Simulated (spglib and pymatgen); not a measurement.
# Gd(CuO2)2 in C2/c

Space group C2/c (No. 15); a = 7.9441 Å, b = 9.6185 Å, c = 5.6528 Å, α = γ = 90.00°, β = 133.83°

```csv
atom,site,symmetry,x,y,z
Gd,4e,2,0.0000,0.3754,0.2500
Cu,4c,-1,0.2500,0.2500,0.0000
Cu,4a,-1,0.0000,0.0000,0.0000
O,8f,1,0.1513,0.1779,0.1891
O,8f,1,0.2139,0.4246,0.1019
```

Question: Decompose the zone-centre vibrations into irreducible representations and say which are IR or Raman active.

Answer: Point group 2/m, 14 atoms in the primitive cell, 42 modes. Γ = 7Ag + 8Bg + 13Au + 14Bu. Acoustic: Au + 2Bu. IR active: 12Au + 12Bu. Raman active: 7Ag + 8Bg. Silent: none. (Labels as in phonopy's character tables, standard setting.)

Question: State what symmetry allows for the dielectric, piezoelectric and elastic tensors.

Answer: 
* **Point group**: 2/m
* **Centre of inversion**: yes
* **Chiral (Sohncke) group**: no
* **Spontaneous polarisation**: forbidden
* **Dielectric tensor**: 4 independent; non-zero ε11, ε22, ε33, ε13
* **Piezoelectric tensor**: all zero
* **Elastic tensor**: 13 independent; non-zero C11, C12, C13, C15, C22, C23, C25, C33, C35, C44, C46, C55, C66

(Cartesian frame: b along y, a along x; Voigt indices.)

Structure: Materials Project mp-20707, relaxed with DFT. (spglib and pymatgen; tolerance 0.01 Å.)
